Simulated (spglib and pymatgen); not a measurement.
# SrPH$_{3}$O$_{4}$: one structure

This cell was written in a non-standard basis with a shifted origin.

```yaml
crystal:
  lattice:
    - [-7.68841, -7.15789, 0.00000]
    - [-10.29967, 0.00000, 7.81569]
    - [2.61126, 0.00000, -7.81569]
  atoms:
    - { symbol: H, position: [0.67058, 0.35961, 0.28267] }
    - { symbol: H, position: [0.51758, 0.31651, 0.66887] }
    - { symbol: H, position: [0.61158, 0.60631, 0.50327] }
    - { symbol: H, position: [0.11158, 0.72251, 0.57487] }
    - { symbol: H, position: [0.95858, 0.07161, 0.49467] }
    - { symbol: H, position: [0.30368, 0.83351, 0.96247] }
    - { symbol: H, position: [0.32548, 0.81171, 0.44067] }
    - { symbol: H, position: [0.82548, 0.08931, 0.20967] }
    - { symbol: H, position: [0.01758, 0.20031, 0.59727] }
    - { symbol: H, position: [0.17058, 0.85121, 0.67747] }
    - { symbol: H, position: [0.45858, 0.56321, 0.88947] }
    - { symbol: H, position: [0.80368, 0.11111, 0.73147] }
    - { symbol: O, position: [0.14238, 0.11141, 0.04777] }
    - { symbol: O, position: [0.56798, 0.77861, 0.53707] }
    - { symbol: O, position: [0.44828, 0.43771, 0.71147] }
    - { symbol: O, position: [0.76498, 0.83361, 0.91597] }
    - { symbol: O, position: [0.86418, 0.73441, 0.31677] }
    - { symbol: O, position: [0.48678, 0.76701, 0.20337] }
    - { symbol: O, position: [0.26498, 0.18841, 0.85537] }
    - { symbol: O, position: [0.94828, 0.21771, 0.69327] }
    - { symbol: O, position: [0.06798, 0.63741, 0.62827] }
    - { symbol: O, position: [0.36418, 0.08921, 0.25617] }
    - { symbol: O, position: [0.56118, 0.14421, 0.63507] }
    - { symbol: O, position: [0.98678, 0.81141, 0.12437] }
    - { symbol: O, position: [0.06118, 0.28541, 0.54387] }
    - { symbol: O, position: [0.64238, 0.15581, 0.96877] }
    - { symbol: O, position: [0.68088, 0.48511, 0.46067] }
    - { symbol: O, position: [0.18088, 0.70511, 0.47887] }
    - { symbol: P, position: [0.91338, 0.84051, 0.97017] }
    - { symbol: P, position: [0.41338, 0.88471, 0.50437] }
    - { symbol: P, position: [0.71578, 0.03811, 0.66777] }
    - { symbol: P, position: [0.21578, 0.08231, 0.20197] }
    - { symbol: Sr, position: [0.70488, 0.69461, 0.97327] }
    - { symbol: Sr, position: [0.42428, 0.22821, 0.19887] }
    - { symbol: Sr, position: [0.20488, 0.44761, 0.91827] }
    - { symbol: Sr, position: [0.92428, 0.47521, 0.25387] }
```

### Question
Reduce this cell to its standard setting and name the space group.

### Answer
Monoclinic, point group 2/m, Pearson symbol mP36; the primitive cell holds 36 atoms. Sites, in one of the equivalent choices of origin:

Space group P2₁/c (No. 14); a = 7.6884 Å, b = 7.1579 Å, c = 8.2404 Å, α = 90.00°, β = 108.47°, γ = 90.00°

```tsv
atom	site	symmetry	x	y	z
Sr	4e	1	0.6265	0.3597	0.3460
H	4e	1	0.1112	0.2609	0.0043
H	4e	1	0.0042	0.6060	0.2984
H	4e	1	0.1919	0.5470	0.2723
P	4e	1	0.2721	0.1512	0.4950
O	4e	1	0.4274	0.2004	0.0423
O	4e	1	0.1400	0.6163	0.3509
O	4e	1	0.3206	0.5034	0.1338
O	4e	1	0.2278	0.0778	0.3117
```

The structure is the DFT-relaxed one (GGA, GGA+U or r2SCAN) of Materials Project entry mp-24171. Worked out with spglib and pymatgen to 0.01 Å.
